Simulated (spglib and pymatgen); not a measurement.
```
CELL_PARAMETERS angstrom
     -1.87461     1.87461     4.76954
      1.87461    -1.87461     4.76954
      1.87461     1.87461    -4.76954
ATOMIC_POSITIONS crystal
  Sc 0.00000 0.00000 0.00000
  Co 0.25000 0.75000 0.50000
  Co 0.75000 0.25000 0.50000
  Si 0.62472 0.62472 0.00000
  Si 0.37528 0.37528 0.00000
```

Give the reciprocal lattice vectors (with 2π) and the volume of the Brillouin zone.

rows in 1/Å:
```
0.0000  1.6759  0.6587
1.6759  0.0000  0.6587
1.6759  1.6759  0.0000
```

Zone volume 3.700 Å⁻³.

How many irreducible k-points remain of a Γ-centred 8×8×8 mesh, with time reversal?

59 of 512.

Coordinates from mp-4131 of the Materials Project (computed, not measured). (spglib and pymatgen; tolerance 0.01 Å.)
